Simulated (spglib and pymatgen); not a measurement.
Simulated powder pattern, Fe Kα, λ = 1.93735 Å (kinematic, ideal powder, no thermal factors, no anomalous dispersion; the 14 strongest lines at most, above 1 %, up to 2θ = 90°):

| 2θ (°) | I/Imax (%) |
|---|---|
| 16.22 | 4.5 |
| 36.79 | 29 |
| 40.44 | 5.8 |
| 43.84 | 11 |
| 47.05 | 14 |
| 50.09 | 100 |
| 53.00 | 4.6 |
| 55.81 | 3.5 |
| 58.53 | 2.9 |
| 71.16 | 8.5 |
| 73.55 | 11 |
| 75.92 | 7.2 |
| 78.26 | 3.4 |
| 82.88 | 7.0 |

**Question.** Pick the candidate that matches the pattern.
(A) Nd6Zn4Pd13, Im-3m (No. 229), a = b = c = 9.7081 Å, α = β = γ = 90.00°
(B) Nd3(P3Pd10)2, Fm-3m (No. 225), a = b = c = 12.2861 Å, α = β = γ = 90.00°
(C) Nd2Pd2O5, P4₂/m (No. 84), a = b = 6.5945 Å, c = 5.5773 Å, α = β = γ = 90.00°
(D) Nd4PdO7, P-1 (No. 2), a = 6.9408 Å, b = 7.2353 Å, c = 7.9676 Å, α = 70.04°, β = 71.99°, γ = 83.48°

**Answer.** A, Nd6Zn4Pd13, Im-3m (No. 229), a = b = c = 9.7081 Å, α = β = γ = 90.00°

Other candidates: Nd3(P3Pd10)2, DFT-relaxed, Materials Project mp-1209966; Nd4PdO7, DFT-relaxed, Materials Project mp-29791; Nd2Pd2O5, DFT-relaxed, Materials Project mp-1209848.

Structure: Materials Project mp-1190606, relaxed with DFT. (spglib and pymatgen; tolerance 0.01 Å.)
